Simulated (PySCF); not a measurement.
Gas-phase reaction: 2 LiCl + 2 H → 2 LiH + Cl₂

Method: PySCF energies plus ideal-gas RRHO corrections (1 bar). 'Table' is the NASA 1993 thermochemical table (part measured, part estimated). † marks an energy on the PBE0/def2-TZVP geometry and frequencies; other levels use their own. MP2 and CCSD(T) freeze the core. 6-31G* has spherical d functions here. Open shells (unrestricted): H (multiplicity 2); the rest are closed-shell singlets. B3LYP is the form with VWN-RPA correlation. For Li the outer core is correlated in a valence basis, which is rough. MP2 isn't extrapolated to the basis-set limit; its ΔH°(298 K) is 281.1 kJ in def2-SVP and 262.9 kJ in def2-TZVPP. CCSD(T) isn't extrapolated to the basis-set limit; its ΔH°(298 K) is 233.2 kJ in def2-SVP and 214.5 kJ in def2-TZVPP. The harmonic model lacks anharmonicity and excited electronic states, which grow with temperature; levels with a mode under 35 cm⁻¹ are left out. The table's entry may be an old estimate for LiH (not checked at source).

| level | ΔH°(298 K), kJ | minus table | ΔG°(1800 K), kJ |
|---|---|---|---|
| table | 236.7 | - | 418.8 |
| B3LYP/6-31G* | 217.5 | -19.2 | 399.5 |
| B3LYP/def2-TZVP† | 199.6 | -37.1 | 382.8 |
| BLYP/def2-TZVP† | 184.6 | -52.1 | 367.8 |
| CCSD(T)/def2-SVP† | 233.2 | -3.5 | 416.3 |
| CCSD(T)/def2-TZVPP† | 214.5 | -22.2 | 397.7 |
| HF/6-31G* | 379.8 | 143.1 | 564.5 |
| MP2/def2-SVP† | 281.1 | 44.4 | 464.3 |
| MP2/def2-TZVPP† | 262.9 | 26.2 | 446.1 |
| PBE/def2-SVP | 217.4 | -19.3 | 396.1 |
| PBE/def2-TZVP† | 202.2 | -34.5 | 385.4 |
| r2SCAN/def2-TZVP† | 224.2 | -12.5 | 407.4 |
